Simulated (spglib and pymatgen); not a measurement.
**CoAgO$_{2}$: a form to analyse**

This cell was written in a non-standard basis with a shifted origin.

```xyz
8
Lattice="-7.3557 -1.5006 10.9154 8.0390 -0.9840 -9.6712 1.6965 2.2804 0.3315" Properties=species:S:1:pos:R:3 pbc="T T T"
Ag    -0.5787    -0.9030     2.9605
Ag     3.2679     0.6415    -2.6492
Co     6.2124     0.5174    -4.5143
Co     1.3446    -0.1308     0.1556
O     -1.6693    -0.3417     4.6804
O      4.3585     0.0801    -4.3692
O      2.1773     1.2028    -0.9293
O      0.5119    -1.4643     1.2405
```

Reduce this cell to its standard setting and name the space group.

Hexagonal, point group 6/mmm, Pearson symbol hP8; the primitive cell holds 8 atoms. Sites, in one of the equivalent choices of origin:

Space group P6₃/mmc (No. 194); a = b = 2.862 Å, c = 12.286 Å, α = β = 90.00°, γ = 120.00°

| atom | site | symmetry | x | y | z |
|---|---|---|---|---|---|
| Co | 2a | -3m. | 0.0000 | 0.0000 | 0.0000 |
| Ag | 2c | -6m2 | 0.3333 | 0.6667 | 0.2500 |
| O | 4f | 3m. | 0.3333 | 0.6667 | 0.0781 |

Structure: Materials Project mp-19178, relaxed with DFT. (spglib and pymatgen; tolerance 0.01 Å.)
